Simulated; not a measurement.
# Ba2Ge (model cell, started as cuprite): a soft mode frozen in

Which phase does Ba2Ge (model cell, started as cuprite) fall into along its unstable mode, and how much energy does it gain?

Calculated with an electronic-structure code; DFT PBEsol, scalar-relativistic, plane waves, PAW.

The structure was built from a prototype and need not be the compound's stable phase.

### 1. The structure

It takes space group Pn-3m (No. 224, cubic). The conventional cell has a = 7.104 Å, b = 7.104 Å, c = 7.104 Å, α = 90.00°, β = 90.00°, γ = 90.00°. Nearest to Ge lie 4 Ba at 3.08 Å. Nearest to Ba lie 2 Ge at 3.08 Å. Farther neighbours are not listed.

### 2. Response at finite wavevector

The cell comes from relaxations at this level that are not shown. Stability and thermal properties need the whole zone. Linear response on a 2×2×2 q mesh gives force constants as far as a supercell of that size would.

File input.yaml:

```yaml
crystal:
  lattice:
    - [7.1039125546, 0.0, 0.0]
    - [0.0, 7.1039125546, 0.0]
    - [0.0, 0.0, 7.1039125546]
  atoms:
    - { symbol: Ge, position: [0.0, 0.0, 0.0] }
    - { symbol: Ge, position: [0.5, 0.5, 0.5] }
    - { symbol: Ba, position: [0.25, 0.25, 0.25] }
    - { symbol: Ba, position: [0.75, 0.75, 0.25] }
    - { symbol: Ba, position: [0.75, 0.25, 0.75] }
    - { symbol: Ba, position: [0.25, 0.75, 0.75] }
kpoints:
  mp_grid: { grid: [6, 6, 6] }
hamiltonian:
  xc: pbesol
scf:
  occupations: { method: methfessel_paxton, width: 0.2 }
output:
  eigenvalues: true
phonons:
  method: dfpt
  qmesh: [2, 2, 2]
  temperatures: { t_max: 1000, t_step: 50 }
  qpath:
    path:
      - [[0.0, 0.0, 0.0], [0.0, 0.5, 0.0], [0.5, 0.5, 0.0], [0.0, 0.0, 0.0], [0.5, 0.5, 0.5], [0.0, 0.5, 0.0]]
      - [[0.5, 0.5, 0.5], [0.5, 0.5, 0.0]]
    npoints: 10
```

The run is started by

```bash
$ dft run input.yaml --threads 8 --pin off --max-ram 14336MiB --backend cpu --events-out ev --progress --plain --runs-dir out
```

Numbers of over 12 decimals in the logs are rounded to 6 here.

The program printed:

```text
Warning: phonons: the dynamical matrix that this run interpolates holds no multipole term above the dipole-dipole one, and a site of this crystal is no centre of inversion, so its interpolated transverse optical and acoustic branches and sound speeds can stay off near Gamma, and the density of states and the thermodynamics with them. What a run solves at a wave vector of phonons.qpoints, Gamma apart, where the deck admits one, is free of this, and under fd what a larger phonons.supercell samples
Engine: dft, aarch64-unknown-linux-gnu
Pseudopotentials: kind: paw
Pseudopotential: Ge, paw, valence charge 14, recommended cutoff 420 eV (normal), Ge.paw
Pseudopotential: Ba, paw, valence charge 10, recommended cutoff 420 eV (normal), Ba.paw
Functional definition: PBEsol
  exchange = pbesol_x
  correlation = pbesol_c
Crystal: 6 atoms, lattice volume = 358.503 Å³
Basis set: ecut = 420 eV, 6979 PW (Γ), exchange–correlation on 96×96×96 points (8 copies of the dense FFT grid, shifted against one another)
Bands: 41, of which v1, the nominal top of the filled ones, is band 34 counted from 1 (33 counted from 0)
Symmetry: 48 space group operations
k-points: 20 of 216
Non-local potential: Ge, projectors of the file, l = 0: 2, l = 1: 2, l = 2: 3, l = 3: 1
Non-local potential: Ba, projectors of the file, l = 0: 3, l = 1: 2, l = 2: 2, l = 3: 2
PAW form: soft (Blöchl's): semilocal exchange-correlation on the pseudo side does not see the compensation charge
PAW frozen core: Ge, regenerated for the run's functional, and the local potential with it (the file was generated under x = pbe(κ = 0.804, μ = 0.219515), c = pbe(β = 0.066725))
PAW frozen core: Ba, regenerated for the run's functional, and the local potential with it (the file was generated under x = pbe(κ = 0.804, μ = 0.219515), c = pbe(β = 0.066725))
PAW one-centre angular grid: Ge, 590 points (default); XC on 64 Gauss nodes
PAW one-centre angular grid: Ba, 194 points (default); XC on 64 Gauss nodes
Initial density: superposition of atomic densities (neutral atoms: chi_scale 0, normalization atom), corrected by the library's trained network
Initial wavefunctions: pseudopotential atomic-orbital guess
Functional: x = pbesol(κ = 0.804, μ = 0.123457), c = pbesol(β = 0.046)
SCF iter   1: F=—  HF=-31956.668657 eV  |F-HF|=—  |Δ(HF+E_count)|=         —  Δρ=1.82e-3  dr2=1.70e-2  ethr=1.77e-3  ⟨swp⟩=9.5  Hψ=3850  notcnv=0
preconditioner: auto → Kerker (q_TF=auto, 2.068 Å⁻¹)  [metal: Δε(μ)=0.052 eV  Ē_g=3.276 eV  σ=0.200 eV  W_gap=0.21  n_scr=56 (ndim 8)  ℏωp=7.8 eV  f_vac=0.000  D(μ)=8.63/eV (n_scr^D=56)]
SCF iter   2: F=—  HF=-31956.665507 eV  |F-HF|=—  |Δ(HF+E_count)|=   3.15e-3  S|Δr|=    0.00e0  Δρ=1.15e-3  dr2=8.62e-3  ethr=2.49e-5  ⟨swp⟩=2.2  Hψ=1634  notcnv=0
SCF iter   3: F=—  HF=-31956.666006 eV  |F-HF|=—  |Δ(HF+E_count)|=   4.98e-4  S|Δr|=    0.00e0  Δρ=4.36e-4  dr2=1.59e-3  ethr=1.27e-5  ⟨swp⟩=2.3  Hψ=1512  notcnv=0
SCF iter   4: F=—  HF=-31956.666037 eV  |F-HF|=—  |Δ(HF+E_count)|=   3.14e-5  S|Δr|=    0.00e0  Δρ=2.50e-4  dr2=4.58e-4  ethr=2.34e-6  ⟨swp⟩=2.0  Hψ=1300  notcnv=0
SCF iter   5: F=—  HF=-31956.666049 eV  |F-HF|=—  |Δ(HF+E_count)|=   1.25e-5  S|Δr|=    0.00e0  Δρ=8.60e-5  dr2=3.85e-5  ethr=6.73e-7  ⟨swp⟩=2.0  Hψ=1419  notcnv=0
SCF iter   6: F=—  HF=-31956.666051 eV  |F-HF|=—  |Δ(HF+E_count)|=   1.38e-6  S|Δr|=    0.00e0  Δρ=2.81e-5  dr2=7.00e-6  ethr=5.66e-8  ⟨swp⟩=2.0  Hψ=1429  notcnv=0
SCF iter   7: F=—  HF=-31956.666047 eV  |F-HF|=—  |Δ(HF+E_count)|=   3.79e-6  S|Δr|=    0.00e0  Δρ=8.36e-6  dr2=6.26e-7  ethr=1.03e-8  ⟨swp⟩=2.0  Hψ=948  notcnv=0
SCF iter   8: F=—  HF=-31956.666188 eV  |F-HF|=—  |Δ(HF+E_count)|=   1.41e-4  S|Δr|=    0.00e0  Δρ=2.75e-6  dr2=5.95e-8  ethr=9.20e-10  ⟨swp⟩=2.0  Hψ=954  notcnv=0
SCF iter   9: F=—  HF=-31956.666188 eV  |F-HF|=—  |Δ(HF+E_count)|=   1.18e-9  S|Δr|=    0.00e0  Δρ=5.61e-7  dr2=2.30e-9  ethr=8.74e-11  ⟨swp⟩=2.9  Hψ=1498  notcnv=0
SCF iter  10: F=—  HF=-31956.666188 eV  |F-HF|=—  |Δ(HF+E_count)|=  1.60e-10  S|Δr|=    0.00e0  Δρ=1.24e-7  dr2=9.72e-11  ethr=3.39e-12  ⟨swp⟩=3.0  Hψ=1596  notcnv=0
SCF iter  11: F=-31956.666188 eV  HF=-31956.666188 eV  |F-HF|=3.64e-12  |Δ(HF+E_count)|=  3.64e-11  S|Δr|=    0.00e0  Δρ=3.30e-8  dr2=4.77e-12  ethr=1.00e-12  ⟨swp⟩=7.1  Hψ=4810  notcnv=0
SCF 1 converged in 11 iterations: F = -31956.666188 eV  dr2 = 4.77e-12
  greatest PAW one-centre occupation: 0.998 electrons in one spin orbital (limit 2), on the Ge atom at site 1 (counted from 0), in its partial waves of l = 2
Initial density: read from a saved state, or passed on in memory by an earlier SCF of this step, an earlier step, the calling program or the single point that the run made first
iter 1 solved again at ethr=2.55e-7 eV; its pass at ethr=3.10e-3 eV (dr2=1.73e-4 eV) is discarded
SCF iter   1: F=—  HF=-31956.666055 eV  |F-HF|=—  |Δ(HF+E_count)|=         —  Δρ=4.55e-7  dr2=1.80e-9  ethr=2.55e-7  ⟨swp⟩=5.2  Hψ=6610  notcnv=0
eigensolver tolerance schedule: the retry pair's looser diagonalisation over-reported the residual by 96376.30 of it (diagonalisation noise at an unbounded share of the residual, at the tolerance the schedule requests for it); recorded, not acted on — ethr = c·dr2/N_el stays at c = 1.0e-1
preconditioner: auto → Kerker (q_TF=auto, 2.068 Å⁻¹)  [metal: Δε(μ)=0.054 eV  Ē_g=3.281 eV  σ=0.200 eV  W_gap=0.22  n_scr=56 (ndim 8)  ℏωp=7.8 eV  f_vac=0.000  D(μ)=8.57/eV (n_scr^D=56)]
SCF iter   2: F=—  HF=-31956.666188 eV  |F-HF|=—  |Δ(HF+E_count)|=   1.33e-4  S|Δr|=    0.00e0  Δρ=2.25e-7  dr2=6.02e-10  ethr=2.64e-12  ⟨swp⟩=4.8  Hψ=2470  notcnv=0
SCF iter   3: F=—  HF=-31956.666188 eV  |F-HF|=—  |Δ(HF+E_count)|=  8.00e-11  S|Δr|=    0.00e0  Δρ=1.38e-7  dr2=1.95e-10  ethr=1.00e-12  ⟨swp⟩=1.6  Hψ=838  notcnv=0
SCF iter   4: F=—  HF=-31956.666188 eV  |F-HF|=—  |Δ(HF+E_count)|=  4.37e-11  S|Δr|=    0.00e0  Δρ=1.16e-7  dr2=1.16e-10  ethr=1.00e-12  ⟨swp⟩=1.0  Hψ=820  notcnv=0
SCF iter   5: F=—  HF=-31956.666188 eV  |F-HF|=—  |Δ(HF+E_count)|=  3.64e-12  S|Δr|=    0.00e0  Δρ=8.35e-8  dr2=6.14e-11  ethr=1.00e-12  ⟨swp⟩=1.0  Hψ=820  notcnv=0
SCF iter   6: F=—  HF=-31956.666188 eV  |F-HF|=—  |Δ(HF+E_count)|=  3.64e-12  S|Δr|=    0.00e0  Δρ=5.26e-8  dr2=1.09e-11  ethr=1.00e-12  ⟨swp⟩=1.6  Hψ=836  notcnv=0
SCF iter   7: F=-31956.666188 eV  HF=-31956.666188 eV  |F-HF|=2.55e-11  |Δ(HF+E_count)|=  3.64e-12  S|Δr|=    0.00e0  Δρ=3.76e-8  dr2=7.73e-12  ethr=1.00e-12  ⟨swp⟩=2.5  Hψ=1561  notcnv=0
SCF 2 converged in 7 iterations: F = -31956.666188 eV  dr2 = 7.73e-12
phonons: the bands overlap, so this run is a metal and interpolates without the dipole-dipole term. If the crystal is really an insulator or semiconductor, its LO-TO splitting is missing
NSCF: frozen V_eff on 20 k-points
NSCF: frozen V_eff on 68 k-points
DFPT response loops at q = (0, 0, 0) (fractional): preconditioner auto → Kerker (q_TF=auto, 2.068 Å⁻¹) (partly filled bands, converged f_vac=0.000); β = 1.00, the filter's whole step (`scf.mixing.beta` (0.50) is not read by the response loops under this deck's `scf.mixing.preconditioner`; to damp them name `kerker` or `kerker_dos`, under which they read `scf.mixing.beta`, and type it under 1.00, their step now; both keys bind the ground state too); Broyden in place of MSR1
NSCF: frozen V_eff on 224 k-points
DFPT response loops at q = (0, 0, -0.5) (fractional): mixed as the last ones told, above
NSCF: frozen V_eff on 224 k-points
DFPT response loops at q = (0, -0.5, -0.5) (fractional): mixed as the last ones told, above
NSCF: frozen V_eff on 136 k-points
DFPT response loops at q = (-0.5, -0.5, -0.5) (fractional): mixed as the last ones told, above
SCF converged after 11 iterations
Stability not checked: this state was not tested for a lower state beside it, because cold or Methfessel-Paxton smearing, or corrected tetrahedra, fill the levels in a way that the test cannot read (fill_not_monotonic; see scf.lower_state_search)
Free energy (F): -31956.666188 eV
Harris-Foulkes:  -31956.666188 eV  (|F-HF|=3.64e-12)
Internal energy: -31956.674132 eV  (E = F + TS)
E sigma→0 (E₀):  -31956.668174 eV
Entropy (-TS):   0.007944 eV (1.324 meV/atom)
Fermi energy:    4.377378 eV
--- Per-component energies (eV) ---
  E_band       = -770.153200
  E_kinetic    = 891.179041
  E_local      = -8364.970414  (includes V_loc(G=0)·N_el)
  E_nonlocal   = 1068.770553
  E_hartree    = 3531.905166
  E_xc         = -811.252571
  E_vxc        = -663.445825  (∫ρ·V_xc dr)
  E_paw        = -24515.056071  (= ΣΔE_a)
  E_vpaw       = -765.497410  (= ΣTr[D̂ρ^β])
  E_aug_tail   = 0.000605  (compensation charges beyond the density's cutoff)
  E_ewald      = -3759.692046
  E_core_change = 2.441605  (= ΣΔE_core)
  E_smearing   = 0.007944  (= −TS)
  E_closure    = 0.000000  (closes the sum)
  Σ components = -31956.666188   (vs F -31956.666188, Δ=0.00e0)
--- Band table (eV; the first three rows and the last of 20) ---
  k-point 0: bands = [... 30 lower, 2.8569, 3.0863, 4.8313, 4.8313, 5.0596, 5.0596, 5.0596, 5.3003, ... 3 higher]
  k-point 1: bands = [... 30 lower, 2.9501, 3.1472, 4.6410, 4.6946, 4.6946, 4.8800, 5.1964, 5.3018, ... 3 higher]
  k-point 2: bands = [... 30 lower, 3.2148, 3.2804, 4.1833, 4.1833, 4.4662, 4.8480, 5.0218, 5.5062, ... 3 higher]
  k-point 19: bands = [... 30 lower, 2.9650, 4.1974, 4.1974, 4.1974, 4.6166, 4.6166, 4.6166, 5.9874, ... 3 higher]
--- Phonons (Γ-DFPT): 2 representative perturbations + reference (Σ response iterations 6) ---
  ASR residual: 6.891e-5 → 0.000e0 eV/Å²; symmetrization residual: 6.486e-6 eV/Å²
  ASR residual per site (eV/Å²): 6.89e-5 6.89e-5 5.37e-5 5.37e-5 5.37e-5 5.37e-5
  Γ frequencies (cm⁻¹): -62.05 -62.05 -62.05 0.00 0.00 0.00 26.21 26.21 26.21 41.55 41.55 107.62 111.33 111.33 111.33 153.32 153.32 153.32
--- Phonons (arbitrary-q DFPT): 4 irreducible q on the 2×2×2 mesh ---
  q = [0.0000, 0.0000, 0.0000] (star 1, of the zone-centre solve; hermiticity 4.35e-6, symmetrization 2.36e-12): -62.05 -62.05 -62.05 -0.00 0.00 0.00 26.21 26.21 26.21 41.55 41.55 107.62 111.33 111.33 111.33 153.32 153.32 153.32
  q = [0.0000, 0.0000, -0.5000] (star 3, 4 solved perturbations in 284 linear systems a pass and spin channel, the states on 112 of 216 k-point pairs; hermiticity 3.76e-6, symmetrization 1.36e-8): -40.55 -40.55 -24.19 -24.19 -22.99 -22.99 15.66 15.66 32.66 32.66 53.80 53.80 105.03 105.03 133.13 133.13 155.18 155.18
  q = [0.0000, -0.5000, -0.5000] (star 3, 4 solved perturbations in 284 linear systems a pass and spin channel, the states on 112 of 216 k-point pairs; hermiticity 2.53e-6, symmetrization 2.93e-9): -35.40 -35.40 -34.86 -34.86 -23.32 -23.32 -7.12 -7.12 30.79 30.79 60.12 60.12 104.48 104.48 136.19 136.19 153.65 153.65
  q = [-0.5000, -0.5000, -0.5000] (star 1, 2 solved perturbations in 108 linear systems a pass and spin channel, the states on 68 of 216 k-point pairs; hermiticity 1.00e-6, symmetrization 1.76e-9): -40.81 -40.81 -30.92 -30.92 -30.92 -28.09 -28.09 -28.09 39.35 39.35 39.35 103.82 103.82 103.82 108.50 154.94 154.94 154.94
  sum rule: each row above includes the acoustic sum rule's correction from the zone centre's row sums; it moved no ω² by more than (0.51 cm⁻¹)²
  mesh force constants: q→R imaginary residual 2.47e-17; ASR residual 6.891e-5 → 0.000e0 eV/Å²; symmetrization residual 3.109e-15 eV/Å²
  interpolated dispersion: 62 rows × 18 modes
  density of states and harmonic sums: on the 10×10×10 q-mesh, interpolated from the force constants of a 2×2×2 supercell (no non-analytic term)
  largest difference from the sums on the solved wave vectors: F 3.07e-1 eV, S 3.77e-4 and C_V 7.04e-5 eV/K
  zero-point energy: 0.062022 eV/cell   skipped modes (ω ≤ 0): 347, of them read as no rigid motion or as one in doubt: 344 (6.181e0 modes/cell left out, lowest -62.05 cm⁻¹)   left out of the sums: 3.44e-1 of the cell's modes: C_V's classical limit lies that fraction below 3 k_B per atom; for a crystal, a wire or a layer, F and S can be off by more, and a phonons.interpolated_qmesh denser along its periods is the remedy for the sampling
```

Elapsed: 3.3 min, on 8 threads of Arm Neoverse V2, shared host; peak memory 4.8 GiB; 26 min of CPU time.

In the SCF lines HF is the Harris–Foulkes energy and dr2 the Hartree energy of the density residual, in eV; the loop may stop once dr2 is under the threshold and the program's other checks hold. Hψ counts applications of the Hamiltonian.

Numbers from this step:

| Quantity | Value |
| --- | --- |
| volume per atom | 59.75 Å³ |
| gap on the k-mesh | 0 eV |
| sum-rule residual before enforcement | 6.89e-5 eV/Å² |
| lowest frequency on the path | -62.05 cm⁻¹ |
| point group | m-3m |
| highest frequency on the path or at a solved wavevector | 155.2 cm⁻¹ |
| highest optical mode at the zone centre (no LO-TO term) | 153.3 cm⁻¹ |
| lowest optical zone-centre mode | -62.05 cm⁻¹ |
| lowest mode on the q mesh (acoustic modes at Γ apart) | -62.05 cm⁻¹ |

Frequencies (cm⁻¹) solved at each irreducible wavevector; negative means imaginary. Frequencies by wavevector, by row:

```csv
q in reciprocal lattice units,star,mode 1,mode 2,mode 3,mode 4,mode 16,mode 17,mode 18
0 0 0,1,-62,-62,-62,0,153.3,153.3,153.3
0 0 -0.5,3,-40.5,-40.5,-24.2,-24.2,133.1,155.2,155.2
0 -0.5 -0.5,3,-35.4,-35.4,-34.9,-34.9,136.2,153.7,153.7
-0.5 -0.5 -0.5,1,-40.8,-40.8,-30.9,-30.9,154.9,154.9,154.9
```

Interpolated from a 2×2×2 q mesh. The phonon branches at the labelled points (cm⁻¹):

```csv
point,branch 1,branch 2,branch 3,branch 4,branch 15,branch 16,branch 17,branch 18
Γ,-62,-62,-62,0,111,153,153,153
halfway,-54,-54,-52,-5,121,147,154,154
X,-41,-41,-24,-24,133,133,155,155
halfway,-39,-39,-34,-34,135,135,154,154
M,-35,-35,-35,-35,136,136,154,154
halfway,-55,-48,-38,-21,126,145,153,154
Γ,-62,-62,-62,0,111,153,153,153
halfway,-49,-49,-22,-22,125,146,154,154
R,-41,-41,-31,-31,108,155,155,155
halfway,-42,-40,-31,-29,126,145,154,155
X,-41,-41,-24,-24,133,133,155,155
jump to R,-41,-41,-31,-31,108,155,155,155
halfway,-39,-38,-33,-33,121,149,154,154
M,-35,-35,-35,-35,136,136,154,154
```

Symmetry leaves 4 wavevectors to solve. The lowest mode among them, the acoustic zeros apart, lies at Γ and is imaginary, 62.0i cm⁻¹, so the energy falls along it.

### 3. The mode frozen in, largest atomic shift 0 Å

The mode followed lies at q = (-0.5, -0.5, -0.5) with frequency 40.8i cm⁻¹ and is 2-fold degenerate, one of the unstable modes though not the softest. At small amplitude the distorted cell has space group no. 142 by a symmetry search on the positions. The undistorted cell that holds it gives the zero of energy on the same k mesh.

System of this step: Ba2Ge (model cell, started as cuprite). Symmetry: Pn-3m, No. 224, cubic system. Conventional cell: a = 7.104 Å, b = 7.104 Å, c = 7.104 Å, α = 90.00°, β = 90.00°, γ = 90.00°. Nearest to Ge lie 4 Ba at 3.08 Å. Ba has 2 Ge at 3.08 Å nearest. Farther neighbours are not listed.

File input.yaml:

```yaml
crystal:
  lattice:
    - [7.1039125546, 7.1039125546, 0.0]
    - [7.1039125546, 0.0, 7.1039125546]
    - [7.1039125546, 0.0, -7.1039125546]
  atoms:
    - { symbol: Ge, position: [0.0, 0.0, 0.0] }
    - { symbol: Ge, position: [0.0, 0.5, 0.5] }
    - { symbol: Ge, position: [0.5, 0.25, 0.75] }
    - { symbol: Ge, position: [0.5, 0.75, 0.25] }
    - { symbol: Ba, position: [0.25, 0.125, 0.875] }
    - { symbol: Ba, position: [0.25, 0.625, 0.375] }
    - { symbol: Ba, position: [0.75, 0.125, 0.875] }
    - { symbol: Ba, position: [0.75, 0.625, 0.375] }
    - { symbol: Ba, position: [0.25, 0.625, 0.875] }
    - { symbol: Ba, position: [0.25, 0.125, 0.375] }
    - { symbol: Ba, position: [0.75, 0.125, 0.375] }
    - { symbol: Ba, position: [0.75, 0.625, 0.875] }
kpoints:
  mp_grid: { grid: [6, 6, 6] }
hamiltonian:
  xc: pbesol
scf:
  occupations: { method: methfessel_paxton, width: 0.2 }
output:
  forces: true
  stress: true
  eigenvalues: true
```

The program printed:

```text
[...]
Crystal: 12 atoms, lattice volume = 717.006 Å³
Basis set: ecut = 420 eV, 14067 PW (Γ), exchange–correlation on 144×144×144 points (8 copies of the dense FFT grid, shifted against one another)
Bands: 82, of which v1, the nominal top of the filled ones, is band 68 counted from 1 (67 counted from 0)
Symmetry: 96 space group operations
[...]
k-points: 16 of 216
[...]
k-point 0: bands = [... 64 lower, 4.1967, 4.1967, 4.6164, 4.6164, 4.6164, 4.8313, 4.8313, 5.0585, ... 10 higher]
  k-point 1: bands = [... 64 lower, 4.1688, 4.2053, 4.5599, 4.6702, 4.6702, 4.7045, 4.7045, 4.7243, ... 10 higher]
  k-point 2: bands = [... 64 lower, 4.1410, 4.1410, 4.3915, 4.4473, 4.4473, 4.4707, 4.8162, 4.8162, ... 10 higher]
  k-point 15: bands = [... 64 lower, 3.8797, 3.8797, 4.1182, 4.1182, 4.5219, 4.5219, 4.5693, 4.5693, ... 10 higher]
[key lines of the parts left out:]
SCF converged after 9 iterations
Free energy (F): -63913.326566 eV
Fermi energy:    4.376113 eV
P = ⅓ Tr σ = 0.0076 GPa (0.076 kbar)
```

It took 7.1 s on 8 threads; peak memory 3.1 GiB.

Numbers from this step:

```
pressure                         : 0.007649 GPa
energy from the undistorted cell : 0 meV/atom
```

The run ends at a pressure of 0.01 GPa.

### 4. The mode frozen in, largest atomic shift 0.6 Å

The atoms are moved along the unstable eigenvector, the largest shift by 0.6 Å, with the cell fixed.

File input.yaml:

```yaml
crystal:
  lattice:
    - [7.1039125546, 7.1039125546, 0.0]
    - [7.1039125546, 0.0, 7.1039125546]
    - [7.1039125546, 0.0, -7.1039125546]
  atoms:
    - { symbol: Ge, position: [0.0, 0.0, 0.0] }
    - { symbol: Ge, position: [0.0, 0.5, 0.5] }
    - { symbol: Ge, position: [0.5, 0.25, 0.75] }
    - { symbol: Ge, position: [0.5, 0.75, 0.25] }
    - { symbol: Ba, position: [0.1902774083, 0.1847225917, 0.875] }
    - { symbol: Ba, position: [0.3097225917, 0.5652774083, 0.375] }
    - { symbol: Ba, position: [0.8097225917, 0.125, 0.8152774083] }
    - { symbol: Ba, position: [0.6902774083, 0.625, 0.4347225917] }
    - { symbol: Ba, position: [0.1902774083, 0.625, 0.9347225917] }
    - { symbol: Ba, position: [0.3097225917, 0.125, 0.3152774083] }
    - { symbol: Ba, position: [0.8097225917, 0.0652774083, 0.375] }
    - { symbol: Ba, position: [0.6902774083, 0.6847225917, 0.875] }
kpoints:
  mp_grid: { grid: [6, 6, 6] }
hamiltonian:
  xc: pbesol
scf:
  occupations: { method: methfessel_paxton, width: 0.2 }
output:
  forces: true
  stress: true
  eigenvalues: true
```

The program printed:

```text
[...]
Crystal: 12 atoms, lattice volume = 717.006 Å³
Basis set: ecut = 420 eV, 14067 PW (Γ), exchange–correlation on 144×144×144 points (8 copies of the dense FFT grid, shifted against one another)
Bands: 82, of which v1, the nominal top of the filled ones, is band 68 counted from 1 (67 counted from 0)
Symmetry: 16 space group operations
[...]
k-points: 30 of 216
[...]
k-point 0: bands = [... 64 lower, 3.9127, 4.0906, 4.1529, 4.1529, 4.6507, 4.7334, 4.9880, 5.1411, ... 10 higher]
  k-point 1: bands = [... 64 lower, 3.8913, 4.0676, 4.1512, 4.2355, 4.5733, 4.7346, 4.9554, 5.1345, ... 10 higher]
  k-point 2: bands = [... 64 lower, 4.0231, 4.0478, 4.1229, 4.3014, 4.4086, 4.6933, 4.8987, 5.1176, ... 10 higher]
  k-point 29: bands = [... 64 lower, 3.8891, 3.8891, 4.6197, 4.6197, 4.6448, 4.6448, 4.7497, 4.7497, ... 10 higher]
[key lines of the parts left out:]
SCF converged after 9 iterations
Free energy (F): -63914.168417 eV
Fermi energy:    4.387668 eV
P = ⅓ Tr σ = -0.8765 GPa (-8.765 kbar)
```

It took 14 s on 8 threads; peak memory 3.5 GiB.

Numbers from this step:

```yaml
pressure: -0.8765 GPa
energy_from_the_undistorted_cell: -69.95 meV/atom
```

The energy, extrapolated to zero smearing, is -69.95 meV/atom against the undistorted cell.

The run ends at a pressure of -0.88 GPa, with forces up to 0.21 eV/Å.

(Part 1 of 3 ends here.)

[Logs are printed without paths, hosts, clocks, repeated set-up lines and the standing remarks that a program may print on its own settings, such as how far it seeks lower states.]

[Hosts, paths, dates, database ids (printed as entryN), source tags and the programs' standing remarks are cut or masked in the printed files.]
